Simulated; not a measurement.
# (ScN)2(ZrN)1 [001] superlattice, started as rocksalt type: from the cell to its phonons

How does (ScN)2(ZrN)1 [001] superlattice, started as rocksalt type vibrate, and is this structure a minimum?

Calculated with an electronic-structure code; DFT PBEsol, scalar-relativistic, plane waves, PAW.

This is a report of a sequence of runs, with most program output left out.

The structure was built from a prototype and need not be the compound's stable phase.

**1. The starting structure**

It takes space group I4/mmm (No. 139, tetragonal). The conventional cell has a = 3.201 Å, b = 3.201 Å, c = 13.580 Å, α = 90.00°, β = 90.00°, γ = 90.00°. N has 5 Sc at 2.26 Å and 1 Zr at 2.26 Å nearest. N has 4 Zr at 2.26 Å and 2 Sc at 2.26 Å nearest. Sc has 6 N at 2.26 Å nearest. Nearest to Zr lie 6 N at 2.26 Å. Farther neighbours and most contacts between anions are not listed.

**2. Rough relaxation**

A rough relaxation comes first, because large forces or stress need no tight tolerances yet.

input.yaml

```yaml
crystal:
  lattice:
    - [2.26333, 2.26333, 0.0]
    - [-2.26333, 2.26333, 0.0]
    - [2.26333, 0.0, 6.79]
  atoms:
    - { symbol: "N", position: [0.5, 0.5, 0.0] }
    - { symbol: "N", position: [0.833333, 0.166667, 0.333333] }
    - { symbol: "N", position: [0.166667, 0.833333, 0.666667] }
    - { symbol: Sc, position: [0.0, 0.0, 0.0] }
    - { symbol: Sc, position: [0.333333, 0.666667, 0.333333] }
    - { symbol: Zr, position: [0.666667, 0.333333, 0.666667] }
kpoints:
  mp_grid: { grid: [6, 6, 6] }
hamiltonian:
  xc: pbesol
scf:
  occupations: { method: gaussian, width: 0.1 }
output:
  forces: true
  stress: true
  eigenvalues: true
relax:
  adjacent_minimum: "off"
  f_tol: 0.05
  max_steps: 80
  cell: { stress_tol: 0.5 }
```

Started as:

```sh
$ dft run input.yaml --threads 8 --pin off --max-ram 14336MiB --backend cpu --events-out ev --progress --plain --runs-dir out
```

Wall time 6.7 s (8 threads of Intel Xeon Platinum 8488C (Sapphire Rapids), shared host); peak memory 0.56 GiB.

This run has no spin polarisation although its electron count is odd.

The steps of the relaxation:

```
step  energy less that of the first step (eV)  largest force component (eV/Å)  pressure (GPa)  volume (Å³)
   1                                   0.0000                          0.6467           -5.02        69.57
   2                                  -0.0411                          0.4010            1.83        67.58
   3                                  -0.0520                          0.0852           -0.05        68.06
   4                                  -0.0528                          0.0169           -0.04        68.05
  5*                                  -0.0493                          0.0169           -0.12        68.05
```

Relaxation steps marked * repeat the geometry before them on a plane-wave basis chosen anew for their cell, so energy and pressure can jump there.

The run keeps the 16 symmetry operations that it works with, so distortions that break them were not tested.

```
conventional cell, symmetrised  before   after  change
                         a (Å)   3.201   3.178  -0.7 %
                         b (Å)   3.201   3.178  -0.7 %
                         c (Å)  13.580  13.473  -0.8 %
              volume (Å³/atom)   11.59   11.34  -2.2 %
```

The atoms that moved most (Å, as changes of fractional coordinates times the final cell):

```
atom     dx     dy      dz  length
 Sc4  0.000  0.000   0.035   0.035
 Sc5  0.000  0.000  -0.035   0.035
```

Final coordinates:

```cif
data_structure
_symmetry_space_group_name_H-M 'P 1'
_symmetry_Int_Tables_number 1
_cell_length_a 3.1784
_cell_length_b 3.1784
_cell_length_c 7.1013
_cell_angle_alpha 102.932
_cell_angle_beta 77.068
_cell_angle_gamma 90.000
_cell_volume 68.05
loop_
_atom_site_label
_atom_site_type_symbol
_atom_site_fract_x
_atom_site_fract_y
_atom_site_fract_z
_atom_site_occupancy
N1 N 0.50032 0.49968 0.99937 1
N2 N 0.83302 0.16698 0.33396 1
N3 N 0.16667 0.83333 0.66667 1
Sc4 Sc 0.99741 0.00259 0.00518 1
Sc5 Sc 0.33592 0.66408 0.32815 1
Zr6 Zr 0.66667 0.33333 0.66667 1
```

Numbers from this step:

| Quantity | Value |
| --- | --- |
| pressure | -0.1201 GPa |
| volume per atom | 11.34 Å³ |
| gap on the k-mesh | 0 eV |

In this step the volume went from 11.59 to 11.34 Å³/atom.

**3. Bringing the structure to rest**

The cell and atoms are relaxed, since residual forces and stress would shift the frequencies.

input.yaml

```yaml
crystal:
  lattice:
    - [2.2474474388, 2.2474474388, 0.0]
    - [-2.2474474388, 2.2474474388, 0.0]
    - [2.2474474388, 0.0, 6.7363162288]
  atoms:
    - { symbol: "N", position: [0.5003152845, 0.4996847155, -0.0006305691] }
    - { symbol: "N", position: [0.8330180488, 0.1669819512, 0.3339639024] }
    - { symbol: "N", position: [0.1666666667, 0.8333333333, 0.6666666667] }
    - { symbol: Sc, position: [-0.0025907743, 0.0025907743, 0.0051815487] }
    - { symbol: Sc, position: [0.3359241077, 0.6640758923, 0.3281517847] }
    - { symbol: Zr, position: [0.6666666667, 0.3333333333, 0.6666666667] }
kpoints:
  mp_grid: { grid: [12, 12, 12] }
hamiltonian:
  xc: pbesol
scf:
  occupations: { method: gaussian, width: 0.1 }
output:
  forces: true
  stress: true
  eigenvalues: true
  write_density: true
  write_potential: true
  elf: true
  volumetric_format: npy
relax:
  adjacent_minimum: "off"
  f_tol: 0.005
  max_steps: 80
  cell: { stress_tol: 0.05 }
```

The job ended after 16 s (8 threads; peak memory 0.74 GiB; 93 s of CPU time).

Step by step:

```
step  energy less that of the first step (eV)  largest force component (eV/Å)  pressure (GPa)  volume (Å³)
   1                                   0.0000                          0.0033           -0.09        68.05
   2                                  -0.0002                          0.0041            0.02        68.02
   3                                  -0.0002                          0.0017           -0.03        68.03
  4*                                  -0.0001                          0.0017           -0.03        68.03
```

Relaxation steps marked * repeat the geometry before them on a plane-wave basis chosen anew for their cell, so energy and pressure can jump there.

Forces are held to the 16 operations that the run works with; a distortion that breaks them can't arise in this run.

```
conventional cell, symmetrised  before   after  change
                         a (Å)   3.178   3.180  +0.0 %
                         b (Å)   3.178   3.180  +0.0 %
                         c (Å)  13.473  13.457  -0.1 %
              volume (Å³/atom)   11.34   11.34  -0.0 %
```

The relaxed structure:

```cif
data_structure
_symmetry_space_group_name_H-M 'P 1'
_symmetry_Int_Tables_number 1
_cell_length_a 3.1797
_cell_length_b 3.1797
_cell_length_c 7.0944
_cell_angle_alpha 102.950
_cell_angle_beta 77.050
_cell_angle_gamma 90.000
_cell_volume 68.03
loop_
_atom_site_label
_atom_site_type_symbol
_atom_site_fract_x
_atom_site_fract_y
_atom_site_fract_z
_atom_site_occupancy
N1 N 0.50029 0.49971 0.99942 1
N2 N 0.83304 0.16696 0.33391 1
N3 N 0.16667 0.83333 0.66667 1
Sc4 Sc 0.99742 0.00258 0.00517 1
Sc5 Sc 0.33592 0.66408 0.32817 1
Zr6 Zr 0.66667 0.33333 0.66667 1
```

Numbers from this step:

```
pressure : -0.02720 GPa
```

ELF in the ac plane of the conventional cell at fractional y = 0.000, with atoms of N and Sc and Zr within 0.2 Å of it. It is the smooth field of the valence electrons, not physical close to the nuclei.

Values, 24 rows by 14 columns, each cell a mean:
```
0.54 0.66 0.75 0.62 0.31 0.13 0.13 0.15 0.13 0.17 0.41 0.67 0.73 0.62
0.45 0.42 0.32 0.21 0.14 0.12 0.14 0.15 0.13 0.12 0.15 0.25 0.36 0.43
0.66 0.66 0.63 0.56 0.44 0.28 0.17 0.14 0.19 0.33 0.48 0.59 0.64 0.66
0.35 0.53 0.75 0.79 0.68 0.41 0.20 0.13 0.24 0.50 0.72 0.80 0.70 0.48
0.57 0.67 0.79 0.77 0.64 0.38 0.19 0.13 0.23 0.47 0.69 0.78 0.75 0.63
0.49 0.49 0.46 0.41 0.32 0.21 0.15 0.13 0.16 0.25 0.35 0.43 0.47 0.49
0.52 0.48 0.36 0.20 0.09 0.08 0.11 0.13 0.10 0.07 0.10 0.24 0.42 0.50
0.30 0.48 0.68 0.56 0.23 0.08 0.09 0.11 0.09 0.10 0.32 0.62 0.65 0.43
0.55 0.63 0.65 0.44 0.16 0.07 0.10 0.12 0.09 0.08 0.23 0.52 0.67 0.61
0.33 0.29 0.20 0.13 0.10 0.11 0.13 0.14 0.12 0.11 0.11 0.15 0.24 0.31
0.67 0.67 0.64 0.56 0.43 0.27 0.19 0.16 0.20 0.31 0.47 0.59 0.66 0.67
0.36 0.53 0.76 0.78 0.64 0.38 0.21 0.16 0.24 0.47 0.69 0.79 0.71 0.47
0.53 0.65 0.77 0.76 0.61 0.36 0.21 0.17 0.24 0.45 0.66 0.78 0.74 0.61
0.52 0.51 0.47 0.40 0.31 0.21 0.17 0.15 0.18 0.24 0.34 0.43 0.49 0.51
0.48 0.44 0.31 0.16 0.08 0.09 0.12 0.13 0.11 0.08 0.09 0.19 0.36 0.45
0.36 0.52 0.67 0.54 0.21 0.07 0.10 0.12 0.09 0.09 0.30 0.62 0.66 0.48
0.48 0.59 0.67 0.48 0.19 0.07 0.10 0.12 0.09 0.08 0.26 0.55 0.65 0.54
0.35 0.32 0.23 0.14 0.09 0.10 0.12 0.13 0.11 0.09 0.10 0.16 0.27 0.33
0.68 0.68 0.65 0.58 0.45 0.28 0.17 0.13 0.18 0.33 0.49 0.61 0.67 0.68
0.37 0.54 0.75 0.79 0.67 0.41 0.19 0.13 0.23 0.50 0.72 0.80 0.71 0.49
0.55 0.66 0.78 0.77 0.64 0.38 0.19 0.13 0.22 0.48 0.69 0.79 0.75 0.62
0.51 0.49 0.46 0.40 0.31 0.22 0.16 0.14 0.18 0.25 0.34 0.42 0.47 0.50
0.59 0.56 0.46 0.30 0.16 0.11 0.13 0.15 0.13 0.11 0.18 0.35 0.51 0.58
0.37 0.55 0.76 0.68 0.38 0.14 0.14 0.15 0.13 0.19 0.48 0.74 0.72 0.49
```
Columns run along a (3.2 Å), rows up along c (13.5 Å), edges of the conventional cell, whose origin can differ from the input's. Atoms in or near the plane, at fractional coordinates: N at (0.00, 0.17), N at (0.00, 0.83), N at (0.00, 0.50), Sc at (0.00, 0.67), Sc at (0.00, 0.33), Zr at (0.00, 0.00).

Valence density in the ac plane of the conventional cell at fractional y = 0.000, with atoms of N and Sc and Zr within 0.2 Å of it. It is the smooth field of the valence electrons, not physical close to the nuclei.

Ten even steps from '_' (0.1 e/Å³) to '@' (6.9 e/Å³), each cell a mean:
```
++++--::______________::==++
....______________________..
....______________________..
====::..______________..--==
----::..______________..::--
____________________________
--::..__________________..::
@@@@++::______________--**@@
##**--..______________..==##
____________________________
....______________________..
====::..______________..--==
----::..______________..::--
____________________________
::..____________________....
@@%%++::______________::**@@
%%##==..______________::++##
....______________________..
....______________________..
====::..______________..--==
==--::..______________..::--
____________________________
::::..__________________..::
==++==::____________..--++++
```
Columns run along a (3.2 Å), rows up along c (13.5 Å), edges of the conventional cell, whose origin can differ from the input's. Atoms in or near the plane, at fractional coordinates: N at (0.00, 0.17), N at (0.00, 0.83), N at (0.00, 0.50), Sc at (0.00, 0.67), Sc at (0.00, 0.33), Zr at (0.00, 0.00).

Electrostatic potential energy in the ac plane of the conventional cell at fractional y = 0.000, with atoms of N and Sc and Zr within 0.2 Å of it. With pseudopotentials it is smooth inside the atoms' cores, unlike the true potential.

Ten even steps from '0' (-57 eV) to '9' (16 eV), each cell a mean:
```
01257999987420
67889999999877
88999999999998
12589999999841
34799999999863
99999999999999
56789999999876
00368999997520
12578999998642
88899999999988
88999999999998
12589999999741
24699999999853
99999999999999
67789999999876
01368999997520
12468999998631
77899999999887
88999999999998
12589999999842
24699999999853
89999999999998
45688999998765
00147899986310
```
Columns run along a (3.2 Å; values clipped at the 3rd and 97th percentile), rows up along c (13.5 Å), edges of the conventional cell, whose origin can differ from the input's. Atoms in or near the plane, at fractional coordinates: N at (0.00, 0.17), N at (0.00, 0.83), N at (0.00, 0.50), Sc at (0.00, 0.67), Sc at (0.00, 0.33), Zr at (0.00, 0.00).

In this step the volume went from 11.34 to 11.34 Å³/atom.

**4. Relaxing to small forces for the phonons**

Phonons need a cell at rest on their own settings, so the relaxation is repeated with tight tolerances on forces and stress on the k mesh and occupations of the first response run.

input.yaml

```yaml
crystal:
  lattice:
    - [2.2484131108, 2.2484131108, 0.0]
    - [-2.2484131108, 2.2484131108, 0.0]
    - [2.2484131108, 0.0, 6.7287221616]
  atoms:
    - { symbol: "N", position: [0.5002903145, 0.4997096855, -0.0005806289] }
    - { symbol: "N", position: [0.8330430189, 0.1669569811, 0.3339139623] }
    - { symbol: "N", position: [0.1666666667, 0.8333333333, 0.6666666667] }
    - { symbol: Sc, position: [-0.0025831062, 0.0025831062, 0.0051662123] }
    - { symbol: Sc, position: [0.3359164395, 0.6640835605, 0.328167121] }
    - { symbol: Zr, position: [0.6666666667, 0.3333333333, 0.6666666667] }
kpoints:
  mp_grid: { grid: [12, 12, 12] }
hamiltonian:
  xc: pbesol
scf:
  occupations: { method: methfessel_paxton, width: 0.2 }
output:
  forces: true
  stress: true
  eigenvalues: true
relax:
  adjacent_minimum: "off"
  f_tol: 0.001
  max_steps: 60
  cell: { stress_tol: 0.01 }
```

Wall time 13 s (8 threads); peak memory 0.76 GiB.

Little changed from the start: no atom moved by 0.005 Å and no cell edge by 0.1 %.

This step gave:

```
pressure : 0.001491 GPa
```

The largest force component left is 0.63 meV/Å and the pressure is 0.001 GPa, within the tolerances set. The cell now holds 11.34 Å³/atom.

**5. Zone-centre response**

The zone centre is the only wavevector solved here; it holds the modes that light can see, as far as symmetry allows. No field response is asked, since the mesh shows no gap.

input.yaml

```yaml
crystal:
  lattice:
    - [2.2482160291, 2.2482160291, 0.0]
    - [-2.2482160291, 2.2482160291, 0.0]
    - [2.2482160291, 0.0, 6.7288046377]
  atoms:
    - { symbol: "N", position: [0.5002876569, 0.4997123431, -0.0005753138] }
    - { symbol: "N", position: [0.8330456765, 0.1669543235, 0.3339086471] }
    - { symbol: "N", position: [0.1666666667, 0.8333333333, 0.6666666667] }
    - { symbol: Sc, position: [-0.0025979424, 0.0025979424, 0.0051958848] }
    - { symbol: Sc, position: [0.3359312757, 0.6640687243, 0.3281374485] }
    - { symbol: Zr, position: [0.6666666667, 0.3333333333, 0.6666666667] }
kpoints:
  mp_grid: { grid: [12, 12, 12] }
hamiltonian:
  xc: pbesol
scf:
  occupations: { method: methfessel_paxton, width: 0.2 }
output:
  eigenvalues: true
phonons:
  method: dfpt
```

The job ended after 2.3 min (8 threads; peak memory 3.8 GiB).

Numbers from this step:

```
sum-rule residual before enforcement                    : 3.93e-5 eV/Å²
point group                                             : 4/mmm
highest optical mode at the zone centre (no LO-TO term) : 575.6 cm⁻¹
lowest optical zone-centre mode                         : 205.3 cm⁻¹
```

Patterns of degenerate modes are one choice out of their space. Modes at Γ, with each element's share of the kinetic energy:

```
mode  frequency (cm⁻¹)  symmetry  N %  Sc %  Zr %
   1               0.0  acoustic   19    40    41
   2               0.0  acoustic   19    40    41
   3               0.0  acoustic   19    40    41
   4             205.3        Eu    8    42    50
   5             205.3        Eu    8    42    50
   6             245.5        Eg    7    93     0
   7             245.5        Eg    7    93     0
   8             276.6       A2u    5    41    54
   9             329.9       A1g    2    98     0
  10             426.9        Eg   93     7     0
  11             426.9        Eg   93     7     0
  12             438.8        Eu   82    17     1
  13             438.8        Eu   82    17     1
  14             464.1       A2u   80    15     4
  15             511.6        Eu   91     1     8
  16             511.6        Eu   91     1     8
  17             517.6       A2u   96     3     1
  18             575.6       A1g   98     2     0
```

Displacements in mode 4 (205.3 cm⁻¹), the largest set to 1:
```
N1   0.00 -0.57  0.00
N2   0.00 -0.57  0.00
N3   0.00  0.58  0.00
Sc4  0.00 -0.93  0.00
Sc5  0.00 -0.93  0.00
Zr6  0.00  1.00  0.00
```

Displacements in mode 11 (426.9 cm⁻¹), the largest set to 1:
```
N1  -0.12  1.00  0.00
N2   0.12 -1.00  0.00
N3   0.00  0.00  0.00
Sc4  0.02 -0.15  0.00
Sc5 -0.02  0.15  0.00
Zr6  0.00  0.00  0.00
```

Before it was imposed, the acoustic sum rule was missed by 3.9e-5 eV/Å². Small misses are needed for a sound result but don't prove that mesh and cutoff are converged. The lowest optical mode is real, 205 cm⁻¹.

**6. Isotope substitution, element N, natural mass 14.007 amu**

An isotope changes the mass and not the force constants, so no new electronic calculation is needed; the shifts show which modes move this element.

The same force constants with the mass of N changed from 14.007 to 15.000 u (phonopy, no LO-TO term). Both lists are sorted by frequency; levels can cross, so a row need not hold one and the same mode. Modes under 3 cm⁻¹ are left out. Isotope shifts, by row:

```
    q  rank  natural mass (cm⁻¹)  changed mass (cm⁻¹)
0 0 0     4                205.3                204.7
0 0 0     5                205.3                204.7
0 0 0     6                245.5                244.9
0 0 0     7                245.5                244.9
0 0 0     8                276.6                276.1
0 0 0     9                329.9                329.6
0 0 0    10                426.9                413.5
0 0 0    11                426.9                413.5
0 0 0    12                438.8                426.7
0 0 0    13                438.8                426.7
0 0 0    14                464.1                451.6
0 0 0    15                511.6                  496
0 0 0    16                511.6                  496
0 0 0    17                517.6                500.9
0 0 0    18                575.6                556.7
```

A mode of this element alone would shift by -3.37 %. The highest zone-centre frequency without the field goes from 575.6 to 556.7 cm⁻¹ (-3.3 %). The product of the frequency ratios over all optical modes at Γ is 0.749; the product rule, (m/m′)^(3k/2) (M′/M)^(3/2) with k = 3 such atoms and M the mass of the cell, gives 0.749.

**7. Isotope substitution, element Zr, natural mass 91.222 amu**

The same for Zr, from 91.22 to 95.91 u.

The same force constants with the mass of Zr changed from 91.222 to 95.908 u (phonopy, no LO-TO term). Both lists are sorted by frequency; levels can cross, so a row need not hold one and the same mode. Modes under 3 cm⁻¹ are left out. Isotope shifts, by row:

```
    q  rank  natural mass (cm⁻¹)  changed mass (cm⁻¹)
0 0 0     4                205.3                202.8
0 0 0     5                205.3                202.8
0 0 0     6                245.5                245.5
0 0 0     7                245.5                245.5
0 0 0     8                276.6                272.9
0 0 0     9                329.9                329.9
0 0 0    10                426.9                426.9
0 0 0    11                426.9                426.9
0 0 0    12                438.8                438.8
0 0 0    13                438.8                438.8
0 0 0    14                464.1                463.7
0 0 0    15                511.6                510.6
0 0 0    16                511.6                510.6
0 0 0    17                517.6                517.5
0 0 0    18                575.6                575.6
```

A mode of this element alone would shift by -2.47 %. The highest zone-centre frequency without the field goes from 575.6 to 575.6 cm⁻¹ (+0.0 %). The product of the frequency ratios over all optical modes at Γ is 0.957; the product rule, (m/m′)^(3k/2) (M′/M)^(3/2) with k = 1 such atoms and M the mass of the cell, gives 0.957.

**8. Results**

* space group after relaxation (within 0.01 Å): I4/mmm
* volume per atom: 11.3 Å³
* electronic character: no gap on this mesh
* highest optical mode at the zone centre (no LO-TO term): 576 cm⁻¹
* lowest optical zone-centre mode: 205 cm⁻¹
* imaginary modes at Γ (the only wavevector solved): none

What this shows: The structure is stable against zone-centre distortions, since no mode there is imaginary; runs at other wavevectors are not part of this account. The optical modes at Γ span 205 to 576 cm⁻¹. The dispersion is not part of this account. The highest mode in this list at Γ, 575.6 cm⁻¹, is mostly motion of N (98 % of the kinetic energy). With no gap, or one that is small against the smearing, the frequencies hang on the k mesh and the smearing, most of all near Kohn anomalies. The phonon runs are without spin polarisation, although the cell has an odd electron count. The starting cell was built on a prototype and not taken from a measurement, so the phase need not exist. These are harmonic frequencies at zero temperature: anharmonic shifts, linewidths and thermal expansion are left out.

[Logs are printed without paths, hosts, clocks, repeated set-up lines and the standing remarks that a program may print on its own settings, such as how far it seeks lower states.]

[Hosts, paths, dates, database ids (printed as entryN), source tags and the programs' standing remarks are cut or masked in the printed files.]
